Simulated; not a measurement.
# Relaxing random alloy of the bcc W-Ti line, x = 0.25 (64 atoms), part 2 of 2

How does random alloy of the bcc W-Ti line, x = 0.25 (64 atoms) relax, and what do bonds and levels look like afterwards?

Kohn-Sham DFT, PBE, PAW (set soft_2), plane waves.

The cell: 48 W and 16 Ti. The host structure and its lattice constant were typed by rule, without a check against the phase diagram. Spin–orbit coupling is left out.

So far. Step 3 (Cell and atoms relaxed): The relaxation changed the energy by -17.3 meV/atom, and atoms moved by 0.041 Å r.m.s., 0.071 Å at most.

## Step 5: Single point at the relaxed geometry

The electronic structure is read at the final geometry, in a run of its own.

Input file input.yaml:

```yaml
crystal:
  lattice:
    - [12.72864, -0.00903, 0.00261]
    - [-0.00903, 12.72329, 0.00767]
    - [0.00131, 0.00384, 6.35916]
  atoms:
    - { symbol: W, position: [0.99937, 0.00122, 8.0e-05] }
    - { symbol: W, position: [0.12467, 0.12495, 0.25244] }
    - { symbol: W, position: [0.00062, 0.00131, 0.50024] }
    - { symbol: W, position: [0.12447, 0.12248, 0.74936] }
    [... 54 atom lines left out ...]
    - { symbol: W, position: [0.75038, 0.50107, 0.49858] }
    - { symbol: W, position: [0.87265, 0.62342, 0.74851] }
    - { symbol: W, position: [0.75251, 0.75098, 0.00015] }
    - { symbol: Ti, position: [0.87521, 0.87507, 0.25156] }
    - { symbol: W, position: [0.75075, 0.74992, 0.49886] }
    - { symbol: W, position: [0.87572, 0.87509, 0.74638] }
kpoints:
  mp_grid: { grid: [2, 2, 3] }
hamiltonian:
  xc: pbe
scf:
  occupations: { method: fermi_dirac, width: 0.1 }
output:
  forces: true
  stress: true
  populations: true
  dos:
    method: { smearing: { sigma: 0.08 } }
    de: 0.05
    projected: { site_lists: { Ti: [Ti], W: [W] } }
  eigenvalues: true
  write_density: true
  write_potential: true
  volumetric_format: npy
```

The run is started by

```sh
> dft run input.yaml --threads 8 --pin off --max-ram 15872MiB --backend cpu --events-out ev --progress --plain --runs-dir out
```

Numbers of over 12 decimals in the logs are rounded to 6 here.

What it wrote:

```text
[...]
Crystal: 64 atoms, lattice volume = 1029.866 Å³
Basis set: ecut = 420 eV, 20113 PW (Γ), exchange–correlation on 180×180×90 points (8 copies of the dense FFT grid, shifted against one another)
Bands: 519, of which v1, the nominal top of the filled ones, is band 432 counted from 1 (431 counted from 0)
Symmetry: 1 space group operations
[...]
k-points: 8 of 12 (time reversal used)
[...]
SCF iter   1: F=—  HF=-538471.053233 eV  |F-HF|=—  |Δ(HF+E_count)|=         —  Δρ=6.07e-3  dr2=1.38e0  ethr=1.77e-3  ⟨swp⟩=5.1  Hψ=15395  notcnv=0
[...]
SCF iter   7: F=-538470.912164 eV  HF=-538470.912164 eV  |F-HF|=1.68e-8  |Δ(HF+E_count)|=   2.58e-8  Δρ=1.34e-6  dr2=2.46e-8  ethr=1.16e-11  ⟨swp⟩=13.9  Hψ=26120  notcnv=0
SCF 1 converged in 7 iterations: F = -538470.912164 eV  dr2 = 2.46e-8
[...]
SCF converged after 7 iterations
Free energy (F): -538470.912164 eV
[...]
Internal energy: -538469.155887 eV  (E = F + TS)
E sigma→0 (E₀):  -538470.034026 eV
Entropy (-TS):   -1.756278 eV (-27.442 meV/atom)
Fermi energy:    19.778865 eV
[...]
--- Forces (eV/Å), atoms counted from 1 ---
  atom   1  W      0.00685965    -0.00381910    -0.00030806
  atom   2  W     -0.00770434    -0.01226152     0.01499599
  atom   3  W     -0.00649265    -0.00715495    -0.00713356
  atom   4  W     -0.00720596    -0.01192449     0.01056460
  atom   5  Ti    -0.00122405     0.00831842     0.00193254
  atom   6  W      0.00658579    -0.00761707    -0.00048328
  atom   7  W      0.00615160     0.00680759    -0.00287095
  atom   8  W      0.00547813     0.00435275    -0.00177427
  atom   9  Ti     0.00455355     0.01789674     0.00452975
  atom  10  Ti    -0.00110373    -0.01665928    -0.00845334
  atom  11  W      0.00995320     0.00530316    -0.00872840
  atom  12  W     -0.00149399     0.00750540     0.01793986
  atom  13  Ti    -0.00247994    -0.00627925     0.00279908
  atom  14  W     -0.00238730    -0.00992669     0.00369441
[...]
atom  63  W      0.00276419     0.00599479    -0.00222555
  atom  64  W      0.00571343     0.00096508     0.00531705
  max |Σ_I F_I| component: 2.82e-5 eV/Å
--- Stress (GPa, compression-positive) ---
        0.001545      -0.018737       0.006615
       -0.018737      -0.008965       0.006676
        0.006615       0.006676       0.019597
  P = ⅓ Tr σ = 0.0041 GPa (0.041 kbar)
--- Band table (eV; the first three rows and the last of 8) ---
[...]
--- Löwdin populations: 64 sites ---
  site symbol       q [e]
     0      W     13.9356
     1      W     13.9148
     2      W     13.8945
[...]
63      W     13.9399
  spilling = 0.009198 (of n_electrons = 864.000000)
```

It took 2.1 min on 8 threads of Intel Xeon 6975P-C (Granite Rapids), shared host; peak memory 9.5 GiB.

Read from the output:

```yaml
free_energy: -538470.9122 eV
free_energy_per_atom: -8413.6080 eV/atom
scf_cycles: 7
pressure: 0.004059 GPa
r_m_s_force_component: 0.00766 eV/Å
longest_force: 0.02251 eV/Å
fermi_energy: 19.78 eV
levels_partly_filled_by_over_2_per_cent: 175
spilling_of_the_projection: 0.009198
```

States in the cell by windows of 0.5 eV, zero at the Fermi level; the larger projections on atomic orbitals stand beside the total:

```
from (eV)  to (eV)  total   W d  Ti d  W s
      -10     -8.5    0.0   0.0   0.0  0.0
     -8.5       -8    0.6   0.0   0.0  0.4
       -8     -7.5    1.8   0.0   0.0  1.4
     -7.5       -7    2.6   0.1   0.0  2.0
       -7     -6.5    3.0   0.2   0.0  2.3
     -6.5       -6    3.4   0.4   0.0  2.5
       -6     -5.5    6.3   1.1   0.1  4.2
     -5.5       -5   10.8   4.0   0.4  5.2
       -5     -4.5   17.2  10.3   1.0  4.7
     -4.5       -4   26.3  17.8   1.6  4.9
       -4     -3.5   28.7  21.0   2.2  3.1
     -3.5       -3   27.9  21.3   2.8  1.7
       -3     -2.5   24.5  20.3   2.4  0.8
     -2.5       -2   44.8  38.6   4.1  0.8
       -2     -1.5   40.0  31.6   5.6  1.1
     -1.5       -1   41.6  30.2   6.7  2.0
       -1     -0.5   42.7  26.5  10.2  2.4
     -0.5        0   30.9  15.8   9.9  1.9
        0      0.5   18.9   8.7   7.0  0.9
      0.5        1    9.4   5.2   3.1  0.1
        1      1.5   25.6  15.4   7.9  0.5
      1.5        2   25.3  16.3   7.9  0.4
```

The stored curve holds about 353 of the 864 electrons; the rest, give or take the few that broadening carries across the Fermi level, lie in deeper levels below its range.

The levels nearest the highest filled one (over half full), pooled over k-points and spins:

```
level less the highest filled one (eV)  occupation
                               -0.0186        1.11
                               -0.0182        1.11
                               -0.0099        1.07
                               -0.0066        1.05
                               -0.0042        1.04
                                     0        1.02
                                0.0092       0.976
                                0.0122       0.961
                                 0.015       0.947
                                0.0153       0.946
                                0.0153       0.945
                                0.0175       0.934
```

Electrostatic potential energy in the ab plane at fractional z = 0.000, with atoms of W and Ti within 0.2 Å of it. With pseudopotentials it is smooth inside the atoms' cores, unlike the true potential.

Ten even steps from '0' (-46 eV) to '9' (22 eV), each cell a mean:
```
026899841025899741025899864457999741
678999986678999986678999987789999986
999999999999999999999999999999999999
999999999899999999899999999899999999
678999864357999864357999964347999976
446999730015899730014899730004899854
447999741025899741025899841015899854
779999986678999986678999986678999987
999999999999999999999999999999999999
999999999999999999899999999899999999
568999864358999864357999864357999976
446999730015899730014899730004899854
457999730015899741025899841025899864
789999976568999986678999986678999987
999999999999999999999999999999999999
999999999999999999899999999999999999
568999976568999864358999974357999976
446999854446999620015899730014899854
447999854457999730026999741015899864
789999987789999986678999986568999987
999999999999999999999999999999999999
899999998899999999899999999999999999
357999863347999864357999976568999864
015899730004899730014899854446999720
```
Columns run along a (12.7 Å; values clipped at the 3rd and 97th percentile), rows up along b (12.7 Å). Atoms in or near the plane, at fractional coordinates: W at (0.00, 0.00), Ti at (0.00, 0.25), Ti at (0.00, 0.50), Ti at (0.00, 0.75), W at (0.25, 0.00), Ti at (0.25, 0.25), W at (0.25, 0.50), W at (0.25, 0.75), W at (0.50, 0.00), W at (0.50, 0.25), W at (0.50, 0.50), W at (0.50, 0.75), Ti at (0.75, 0.00), W at (0.75, 0.25) and more.

Valence density in the ab plane at fractional z = 0.000, with atoms of W and Ti within 0.2 Å of it. It is the smooth field of the valence electrons, not physical close to the nuclei.

Ten even steps from '0' (0.20 × 1e0 e/Å³) to '9' (9.15 × 1e0 e/Å³), each cell a mean:
```
431000024431000024431000015740000024
100000000100000001100000000000000000
000000000000000000000000000000000000
000000000000000000000000000000000000
210000012210000012210000002210000001
951000035441000035441000025442000027
840000024431000024431000024441000026
100000000100000000100000000100000000
000000000000000000000000000000000000
000000000000000000000000000000000000
210000002210000002210000002210000002
951000035441000025441000025441000028
740000024541000024431000024441000015
000000001100000001100000000100000000
000000000000000000000000000000000000
000000000000000000000000000000000000
210000002210000012210000002210000001
961000038951000035541000025441000028
740000026730000024431000024541000015
000000000000000001100000001100000000
000000000000000000000000000000000000
000000000000000000000000000000000000
210000012210000002210000002210000012
441000035441000035441000028961000035
```
Columns run along a (12.7 Å), rows up along b (12.7 Å). Atoms in or near the plane, at fractional coordinates: W at (0.00, 0.00), Ti at (0.00, 0.25), Ti at (0.00, 0.50), Ti at (0.00, 0.75), W at (0.25, 0.00), Ti at (0.25, 0.25), W at (0.25, 0.50), W at (0.25, 0.75), W at (0.50, 0.00), W at (0.50, 0.25), W at (0.50, 0.50), W at (0.50, 0.75), Ti at (0.75, 0.00), W at (0.75, 0.25) and more.

A closer look about W4, picked at random: 9 atoms, nearest first, numbered in the order of the input, with positions taken from that point.

```
atom      x      y      z  distance (Å)
  W4   0.00   0.00   0.00          0.00
  W3  -1.58  -1.54  -1.59          2.72
  W1  -1.59  -1.54   1.59          2.73
 W17   1.61  -1.53   1.60          2.73
 W19   1.60  -1.56  -1.59          2.74
  W7  -1.58   1.62  -1.59          2.77
Ti21   1.57   1.62   1.60          2.77
 W23   1.60   1.63  -1.58          2.77
 Ti5  -1.56   1.64   1.60          2.77
```

## Step 6: Functional PBEsol

PBEsol restores the gradient expansion of exchange for slowly varying densities and usually gives shorter bonds in solids than PBE.

This step: Kohn-Sham DFT, PBEsol, PAW (set soft_2), plane waves.

input.yaml, as its differences from that of step 5:

```diff
@@ -10,3 +10,3 @@
 hamiltonian:
-  xc: pbe
+  xc: pbesol
 scf:
@@ -22,4 +22 @@
   eigenvalues: true
-  write_density: true
-  write_potential: true
-  volumetric_format: npy
```

What it wrote:

```text
[...]
Crystal: 64 atoms, lattice volume = 1029.866 Å³
Basis set: ecut = 420 eV, 20113 PW (Γ), exchange–correlation on 180×180×90 points (8 copies of the dense FFT grid, shifted against one another)
Bands: 519, of which v1, the nominal top of the filled ones, is band 432 counted from 1 (431 counted from 0)
Symmetry: 1 space group operations
[...]
k-points: 8 of 12 (time reversal used)
[...]
SCF iter   1: F=—  HF=-531902.328137 eV  |F-HF|=—  |Δ(HF+E_count)|=         —  Δρ=1.04e-2  dr2=3.00e0  ethr=1.77e-3  ⟨swp⟩=5.0  Hψ=15407  notcnv=0
[...]
SCF iter   7: F=-531902.054213 eV  HF=-531902.054213 eV  |F-HF|=3.82e-8  |Δ(HF+E_count)|=   9.69e-8  Δρ=1.74e-6  dr2=4.85e-8  ethr=1.16e-11  ⟨swp⟩=11.8  Hψ=15600  notcnv=0
SCF 1 converged in 7 iterations: F = -531902.054213 eV  dr2 = 4.85e-8
[...]
SCF converged after 7 iterations
Free energy (F): -531902.054213 eV
[...]
Internal energy: -531900.295073 eV  (E = F + TS)
E sigma→0 (E₀):  -531901.174643 eV
Entropy (-TS):   -1.759141 eV (-27.487 meV/atom)
Fermi energy:    19.613979 eV
[...]
--- Forces (eV/Å), atoms counted from 1 ---
  atom   1  W      0.02718726     0.05123726    -0.00165031
  atom   2  W     -0.01299995    -0.06018866     0.06807125
  atom   3  W      0.00109185     0.05037757    -0.00661613
  atom   4  W     -0.01027651    -0.06410392    -0.03697673
  atom   5  Ti     0.01402289    -0.02255568     0.01935658
  atom   6  W      0.03917246     0.01500761     0.07417314
  atom   7  W      0.02872127    -0.02528590    -0.02616790
  atom   8  W      0.04821001     0.03401457    -0.08077304
  atom   9  Ti     0.00869199     0.02141611     0.00239781
  atom  10  Ti     0.02386770    -0.04202799     0.01632660
  atom  11  W      0.02021892    -0.00854040    -0.01057685
  atom  12  W      0.01327080    -0.02153172    -0.01006149
  atom  13  Ti    -0.02291339    -0.02287496    -0.01662419
  atom  14  W      0.01468645     0.04785995     0.01104211
[...]
atom  63  W      0.03545955    -0.02098207    -0.02851221
  atom  64  W     -0.00024286    -0.00115187    -0.05037816
  max |Σ_I F_I| component: 2.94e-5 eV/Å
--- Stress (GPa, compression-positive) ---
       -7.635534      -0.021738       0.005653
       -0.021738      -7.652583       0.007526
        0.005653       0.007526      -7.624368
  P = ⅓ Tr σ = -7.6375 GPa (-76.375 kbar)
--- Band table (eV; the first three rows and the last of 8) ---
[...]
--- Löwdin populations: 64 sites ---
  site symbol       q [e]
     0      W     13.9378
     1      W     13.9167
     2      W     13.8966
[...]
63      W     13.9421
  spilling = 0.009119 (of n_electrons = 864.000000)
```

The job ended after 2.1 min (8 threads; peak memory 9.5 GiB; 15 min of CPU time).

Geometry and reference: those of the single point at the relaxed geometry.

Forces differ from those of the single point at the relaxed geometry by 31 meV/Å r.m.s.; the pressure by -7.6 GPa.

## Step 7: Outcome

```
energy change in the relaxation : -17.32 meV/atom
r.m.s. displacement             : 0.041 Å
largest displacement            : 0.071 Å
free energy per atom            : -8413.6080 eV/atom
density                         : 15.46 g/cm³
pressure                        : 0.004059 GPa
r.m.s. force component          : 0.00766 eV/Å
wall time of the 4 DFT runs     : 12 min
```

In words: Relaxation lowers the energy by 17.3 meV/atom and moves atoms by 0.041 Å r.m.s.; the r.m.s. force component goes from 0.37 to 0.0077 eV/Å. Displacements are taken in the final cell, so they leave out its strain. The cell shrank by 1.9 % in volume. From the first step to the last the energy fell by 1.108 eV, across changes of basis, and the largest move was 0.07 Å (W4). 175 levels are partly filled, by over 2 % (on the run's k-points), as in a metal.

[Logs are printed without paths, hosts, clocks, repeated set-up lines and the standing remarks that a program may print on its own settings, such as how far it seeks lower states.]

[Hosts, paths, dates, database ids (printed as entryN), source tags and the programs' standing remarks are cut or masked in the printed files.]
